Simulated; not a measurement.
System: interstitial Li in KCdCl3 (Pnma) (charge state +1). Level of theory: PBE, PAW (plane waves to 420 eV).

The input:

Input for a build of the program from before 0.2:
```yaml
crystal:
  lattice:
    - [9.08700099, 0.0, 0.0]
    - [0.0, 12.20950617, 0.0]
    - [0.0, 0.0, 14.80771186]
  atoms:
    - { symbol: K, position: [0.4236258, 0.0831131, 0.1839417] }
    - { symbol: K, position: [0.4335946, 0.4118329, 0.1773495] }
    - { symbol: K, position: [0.430971, 0.7541739, 0.1783898] }
    - { symbol: K, position: [0.5633022, 0.2494473, 0.817087] }
    - { symbol: K, position: [0.5676898, 0.5835016, 0.8194243] }
    - { symbol: K, position: [0.5632795, 0.9173541, 0.8171179] }
    - { symbol: K, position: [0.0657645, 0.2498237, 0.6857303] }
    - { symbol: K, position: [0.0743305, 0.5835585, 0.7017065] }
    - { symbol: K, position: [0.0656326, 0.9170721, 0.6861707] }
    - { symbol: K, position: [0.9312241, 0.0835938, 0.3135925] }
    - { symbol: K, position: [0.9070564, 0.4065509, 0.3043181] }
    - { symbol: K, position: [0.9067831, 0.7606509, 0.3041363] }
    - { symbol: Cd, position: [0.8224034, 0.2483323, 0.0468995] }
    - { symbol: Cd, position: [0.8203721, 0.5834666, 0.049809] }
    - { symbol: Cd, position: [0.8225484, 0.9183606, 0.0472127] }
    - { symbol: Cd, position: [0.173237, 0.0834622, 0.948879] }
    - { symbol: Cd, position: [0.1746074, 0.4158893, 0.9526211] }
    - { symbol: Cd, position: [0.1747134, 0.7508362, 0.9529047] }
    - { symbol: Cd, position: [0.6762958, 0.083783, 0.5475486] }
    - { symbol: Cd, position: [0.6795991, 0.4091103, 0.5513781] }
    - { symbol: Cd, position: [0.6795035, 0.7580754, 0.5514655] }
    - { symbol: Cd, position: [0.3209451, 0.2485527, 0.4519384] }
    - { symbol: Cd, position: [0.3749168, 0.585727, 0.4422633] }
    - { symbol: Cd, position: [0.3204211, 0.9186051, 0.4524304] }
    - { symbol: Cl, position: [0.9868875, 0.2515476, 0.8990671] }
    - { symbol: Cl, position: [0.9865509, 0.583553, 0.9037115] }
    - { symbol: Cl, position: [0.9870111, 0.9155661, 0.8992667] }
    - { symbol: Cl, position: [0.0116677, 0.0831762, 0.0995434] }
    - { symbol: Cl, position: [0.0086537, 0.4171125, 0.1014563] }
    - { symbol: Cl, position: [0.0090821, 0.7501356, 0.1016942] }
    - { symbol: Cl, position: [0.5107313, 0.0831513, 0.4003238] }
    - { symbol: Cl, position: [0.5207234, 0.410456, 0.396206] }
    - { symbol: Cl, position: [0.5198735, 0.7568225, 0.3965011] }
    - { symbol: Cl, position: [0.4858516, 0.2508766, 0.5996742] }
    - { symbol: Cl, position: [0.5019732, 0.5832804, 0.6024546] }
    - { symbol: Cl, position: [0.4860123, 0.916457, 0.5996431] }
    - { symbol: Cl, position: [0.6696263, 0.0834918, 0.974775] }
    - { symbol: Cl, position: [0.6670358, 0.4167662, 0.9795917] }
    - { symbol: Cl, position: [0.6676241, 0.7500225, 0.9792953] }
    - { symbol: Cl, position: [0.3274138, 0.2488442, 0.0210958] }
    - { symbol: Cl, position: [0.3257471, 0.5833594, 0.0252941] }
    - { symbol: Cl, position: [0.3274305, 0.9180192, 0.0212012] }
    - { symbol: Cl, position: [0.8331259, 0.2501638, 0.4777137] }
    - { symbol: Cl, position: [0.8151088, 0.5827053, 0.4702457] }
    - { symbol: Cl, position: [0.8332628, 0.9165108, 0.4777963] }
    - { symbol: Cl, position: [0.1688946, 0.0838726, 0.5222056] }
    - { symbol: Cl, position: [0.1779987, 0.4216789, 0.5252191] }
    - { symbol: Cl, position: [0.1842248, 0.7410792, 0.5274603] }
    - { symbol: Cl, position: [0.7864542, 0.0835645, 0.7051118] }
    - { symbol: Cl, position: [0.7946347, 0.4186432, 0.7067426] }
    - { symbol: Cl, position: [0.7951367, 0.7482109, 0.7067228] }
    - { symbol: Cl, position: [0.2044971, 0.2557308, 0.29658] }
    - { symbol: Cl, position: [0.1775086, 0.5840937, 0.3124932] }
    - { symbol: Cl, position: [0.2039181, 0.9114411, 0.2971] }
    - { symbol: Cl, position: [0.7011214, 0.2443169, 0.202221] }
    - { symbol: Cl, position: [0.6977318, 0.5838437, 0.2050963] }
    - { symbol: Cl, position: [0.7003157, 0.921794, 0.202314] }
    - { symbol: Cl, position: [0.2867715, 0.0834871, 0.7913046] }
    - { symbol: Cl, position: [0.2920212, 0.4170647, 0.7960944] }
    - { symbol: Cl, position: [0.2920056, 0.7499136, 0.7962768] }
    - { symbol: Li, position: [0.0662777, 0.5843341, 0.4638152] }
  symmetry: { detect: false }
basis:
  ecutwfc: 420
  ecutrho_ratio: 4
  xc_grid: 2
kpoints:
  mp_grid: { grid: [1, 1, 1] }
hamiltonian:
  xc: pbe
  dispersion: none
  pseudopotentials: { kind: paw }
total_charge: 1
scf:
  occupations: { method: fermi_dirac, width: 0.01 }
  n_bands: 324
  lower_state_search: "off"
relax:
  f_tol: 0.025
  max_steps: 70
  adjacent_minimum: "off"
  escape_saddle: false
output:
  forces: true
```

What the program printed (shortened: later set-up and iteration lines, positions, band rows cut):

```
Relaxation: its limit of steps is 70 (relax.max_steps)
WARN dft: RAYON_NUM_THREADS=4 ignored (pool sized by the plan → 4); use --threads N
Pseudopotentials: kind: paw
Pseudopotential: K, paw, valence charge 9
Pseudopotential: Cd, paw, valence charge 20
Pseudopotential: Cl, paw, valence charge 7
Pseudopotential: Li, paw, valence charge 3
Functional definition: PBE
Crystal: 61 atoms, lattice volume = 1642.883 Å³
Basis set: ecut = 420 eV, 32115 PW (Γ), exchange–correlation on 128×180×200 points (8 copies of the dense FFT grid, shifted against one another)
Bands: 324, of which v1, the nominal top of the filled ones, is band 301 counted from 1 (300 counted from 0)
Symmetry: 1 space group operations
k-points: 1
Initial density: superposition of atomic densities (neutral atoms scaled as one to the charged cell's electrons …
Initial wavefunctions: pseudopotential atomic-orbital guess
Eigensolver: davidson (1 slots, one band per worker (no LLC map))
Functional: x = pbe(κ = 0.804, μ = 0.2195149727645171), c = pbe(β = 0.06672455060314922)
SCF iter   1: F=—  HF=-156668.057107 eV  |F-HF|=—  |Δ(HF+E_count)|=         —  Δρ=4.83e-3  dr2=4.81e-1  ethr=1.77e-3  ⟨swp⟩=6.0  Hψ=1250  notcnv=0
all-band conjugate gradients solve this SCF's bands
preconditioner: auto → Resta (q_TF=auto, 2.308 Å⁻¹)
SCF iter   2: F=—  HF=-156667.914376 eV  |F-HF|=—  |Δ(HF+E_count)|=   1.43e-1  Δρ=9.54e-4  dr2=4.86e-2  ethr=7.99e-5  ⟨swp⟩=3.0  Hψ=586  notcnv=0  defer=15
SCF iter   3: F=—  HF=-156667.901323 eV  |F-HF|=—  |Δ(HF+E_count)|=   1.31e-2  Δρ=4.39e-4  dr2=8.82e-3  ethr=8.07e-6  ⟨swp⟩=3.0  Hψ=648  notcnv=0  defer=15
SCF iter   4: F=—  HF=-156667.900693 eV  |F-HF|=—  |Δ(HF+E_count)|=   6.30e-4  Δρ=1.37e-4  dr2=5.50e-4  ethr=1.47e-6  ⟨swp⟩=2.0  Hψ=485  notcnv=0  defer=15
SCF iter   5: F=—  HF=-156667.900809 eV  |F-HF|=—  |Δ(HF+E_count)|=   1.16e-4  Δρ=3.96e-5  dr2=4.62e-5  ethr=9.14e-8  ⟨swp⟩=2.0  Hψ=528  notcnv=0  defer=15
SCF iter   6: F=-156667.900828 eV  HF=-156667.900828 eV  |F-HF|=1.40e-7  |Δ(HF+E_count)|=   1.93e-5  Δρ=1.18e-5  dr2=3.55e-6  ethr=2.60e-9  ⟨swp⟩=4.0  Hψ=986  notcnv=0
SCF 1 converged in 6 iterations: F = -156667.900828 eV  dr2 = 3.55e-6
relax step   1: F+E_penalty+E_count = -156667.90082832 eV  Δ(F+E_penalty+E_count) = +0.000e0 eV  max|allowed force component| = 3.861e-1 eV/Å  Δτ_max = 0.0000 Å  (6 SCF iters, dr2 threshold 1.56e-5 eV, accepted)
density extrapolation: transplant  |δρ|_rms = 3.129e-2 e/Å³  SAD shift = 6.428e-2 e/Å³
SCF 2 converged in 6 iterations: F = -156668.001144 eV  dr2 = 3.00e-6
relax step   2: F+E_penalty+E_count = -156668.00114432 eV  Δ(F+E_penalty+E_count) = -1.003e-1 eV  max|allowed force component| = 9.893e-2 eV/Å  Δτ_max = 0.1069 Å  (6 SCF iters, dr2 threshold 9.32e-6 eV, accepted)
density extrapolation: transplant  |δρ|_rms = 3.127e-2 e/Å³  SAD shift = 3.353e-2 e/Å³
SCF 3 converged in 7 iterations: F = -156668.021888 eV  dr2 = 2.50e-8
relax step   3: F+E_penalty+E_count = -156668.02188751 eV  Δ(F+E_penalty+E_count) = -2.074e-2 eV  max|allowed force component| = 4.093e-2 eV/Å  Δτ_max = 0.0340 Å  (7 SCF iters, accepted)
density extrapolation: transplant  |δρ|_rms = 3.126e-2 e/Å³  SAD shift = 2.928e-2 e/Å³
SCF 4 converged in 7 iterations: F = -156668.030649 eV  dr2 = 2.73e-8
relax step   4: F+E_penalty+E_count = -156668.03064859 eV  Δ(F+E_penalty+E_count) = -8.761e-3 eV  max|allowed force component| = 2.952e-2 eV/Å  Δτ_max = 0.0276 Å  (7 SCF iters, accepted)
density extrapolation: transplant  |δρ|_rms = 3.126e-2 e/Å³  SAD shift = 3.237e-2 e/Å³
SCF 5 converged in 7 iterations: F = -156668.035437 eV  dr2 = 3.77e-8
relax step   5: F+E_penalty+E_count = -156668.03543657 eV  Δ(F+E_penalty+E_count) = -4.788e-3 eV  max|allowed force component| = 2.948e-2 eV/Å  Δτ_max = 0.0247 Å  (7 SCF iters, accepted)
density extrapolation: transplant  |δρ|_rms = 3.126e-2 e/Å³  SAD shift = 4.278e-2 e/Å³
SCF 6 converged in 7 iterations: F = -156668.037180 eV  dr2 = 3.51e-8
relax step   6: F+E_penalty+E_count = -156668.03718013 eV  Δ(F+E_penalty+E_count) = -1.744e-3 eV  max|allowed force component| = 3.831e-2 eV/Å  Δτ_max = 0.0382 Å  (7 SCF iters, accepted)
density extrapolation: transplant  |δρ|_rms = 3.126e-2 e/Å³  SAD shift = 1.189e-2 e/Å³
SCF 7 converged in 5 iterations: F = -156668.038420 eV  dr2 = 4.57e-7
relax step   7: F+E_penalty+E_count = -156668.03841955 eV  Δ(F+E_penalty+E_count) = -1.239e-3 eV  max|allowed force component| = 9.362e-3 eV/Å  Δτ_max = 0.0178 Å  (5 SCF iters, dr2 threshold 1.46e-6 eV, accepted)
SCF 8 converged in 3 iterations: F = -156668.038420 eV  dr2 = 3.45e-8
relax step   8: F+E_penalty+E_count = -156668.03841968 eV  Δ(F+E_penalty+E_count) = -1.261e-7 eV  max|allowed force component| = 9.312e-3 eV/Å  Δτ_max = 0.0000 Å  (3 SCF iters, accepted)
SCF converged after 3 iterations
Stability not checked (too_few_readings)
Free energy (F): -156668.038420 eV
Harris-Foulkes:  -156668.038420 eV  (|F-HF|=1.33e-8)
Internal energy: -156668.038420 eV  (E = F + TS)
E sigma→0 (E₀):  -156668.038420 eV
Fermi energy:    4.493208 eV
--- Per-component energies (eV) ---
  E_band       = -8646.795422
  E_kinetic    = 14914.460596
  E_local      = -74295.044945  (includes V_loc(G=0)·N_el)
  E_nonlocal   = 1566.606632
  E_hartree    = 32478.569549
  E_xc         = -7597.706310
  E_vxc        = -9027.566050  (∫ρ·V_xc dr)
  E_paw        = -82158.301871  (= ΣΔE_a)
  E_vpaw       = -6762.385666  (= ΣTr[D̂ρ^β])
  E_aug_tail   = 0.003377  (compensation charges beyond the density's cutoff)
  E_ewald      = -41576.625448
  E_smearing   = -0.000000  (= −TS)
  E_closure    = -0.000000  (closes the sum)
  E_deformation_potential = 10.771876  (in the stress; not in F)
  Σ components = -156668.038420   (vs F -156668.038420, Δ=0.00e0)
  [band-id]    e_kinetic+e_local+e_nonlocal+2·e_hartree+e_vxc+e_vpaw+e_augmentation_tail = -8646.786958   (vs E_band -8646.795422, Δ=8.46e-3)
--- Forces (eV/Å), atoms counted from 1 ---
  atom   1  K     -0.00174383    -0.00011937     0.00746979
  atom   2  K     -0.00254436     0.00037180     0.00393114
  atom   3  K     -0.00221015     0.00006334     0.00436493
  atom   4  K      0.00068482    -0.00308428    -0.00610327
  atom   5  K     -0.00091171     0.00001386    -0.00575572
  atom   6  K      0.00032270     0.00316098    -0.00540752
  atom   7  K     -0.00197023    -0.00125549    -0.00485009
  atom   8  K     -0.00208666    -0.00016902    -0.00464049
  atom   9  K     -0.00182731     0.00103358    -0.00567339
  atom  10  K      0.00166618    -0.00022083     0.00474558
  atom  11  K      0.00214743    -0.00134346     0.00353780
  atom  12  K      0.00201948     0.00118963     0.00344389
  atom  13  Cd     0.00242460    -0.00250031     0.00095829
  atom  14  Cd     0.00194912    -0.00017726     0.00229355
  atom  15  Cd     0.00240105     0.00270787     0.00071587
  atom  16  Cd    -0.00062153     0.00049836    -0.00931108
  atom  17  Cd     0.00006799    -0.00337789    -0.00621569
  atom  18  Cd     0.00040697     0.00317085    -0.00648631
  atom  19  Cd    -0.00075911     0.00047852     0.00121350
  atom  20  Cd    -0.00134728    -0.00753022     0.00048365
  atom  21  Cd    -0.00236315     0.00615409    -0.00042417
  atom  22  Cd     0.00426528    -0.00186453     0.00415416
  atom  23  Cd     0.00564002    -0.00040914     0.00835191
  atom  24  Cd     0.00377548     0.00256053     0.00461520
  atom  25  Cl    -0.00258215     0.00129310     0.00309517
  atom  26  Cl    -0.00218992     0.00017640     0.00098773
  atom  27  Cl    -0.00266936    -0.00127487     0.00306416
  atom  28  Cl     0.00204476    -0.00016015    -0.00004107
  atom  29  Cl     0.00087420     0.00145712     0.00108771
  atom  30  Cl     0.00075031    -0.00121809     0.00147956
  atom  31  Cl     0.00088249    -0.00063196    -0.00548401
  atom  32  Cl    -0.00208342     0.00173901    -0.00288678
  atom  33  Cl    -0.00142191    -0.00138991    -0.00282101
  atom  34  Cl    -0.00003441     0.00212746     0.00017123
  atom  35  Cl    -0.00078060     0.00055846    -0.00163880
  atom  36  Cl     0.00014302    -0.00271451     0.00001834
  atom  37  Cl    -0.00041107    -0.00023005     0.00140581
  atom  38  Cl    -0.00077195     0.00214256     0.00197583
  atom  39  Cl    -0.00085422    -0.00188998     0.00126548
  atom  40  Cl     0.00083479     0.00141375     0.00112943
  atom  41  Cl     0.00065958     0.00018813     0.00143940
  atom  42  Cl     0.00101467    -0.00167510     0.00154683
  atom  43  Cl    -0.00151255     0.00317754    -0.00147545
  atom  44  Cl    -0.00123536     0.00117512    -0.00077612
  atom  45  Cl    -0.00038815    -0.00377114    -0.00195357
  atom  46  Cl    -0.00073158    -0.00036549    -0.00055901
  atom  47  Cl    -0.00268528    -0.00141890     0.00197342
  atom  48  Cl    -0.00298845     0.00080292     0.00106772
  atom  49  Cl     0.00045711    -0.00010515     0.00542346
  atom  50  Cl     0.00236992     0.00261302     0.00367345
  atom  51  Cl     0.00179214    -0.00258208     0.00328847
  atom  52  Cl    -0.00206565     0.00104755    -0.00494046
  atom  53  Cl    -0.00078191     0.00054842    -0.00664036
  atom  54  Cl    -0.00205034    -0.00151116    -0.00494360
  atom  55  Cl     0.00293551     0.00188849    -0.00535567
  atom  56  Cl    -0.00011192     0.00036877    -0.00731839
  atom  57  Cl     0.00297975    -0.00227215    -0.00479224
  atom  58  Cl    -0.00154786    -0.00028410     0.00769561
  atom  59  Cl    -0.00236508     0.00240343     0.00665761
  atom  60  Cl    -0.00192365    -0.00197441     0.00679267
  atom  61  Li     0.00712532     0.00100193     0.00102839
  max |Σ_I F_I| component: 6.26e-5 eV/Å
--- Band table ---
  band table: none
--- Relaxed structure (8 steps of the walk, 8 accepted, 0 SCFs on fresh bases) ---
  F+E_penalty+E_count = -156668.03841968 eV   max|allowed force component| = 9.312e-3 eV/Å
```
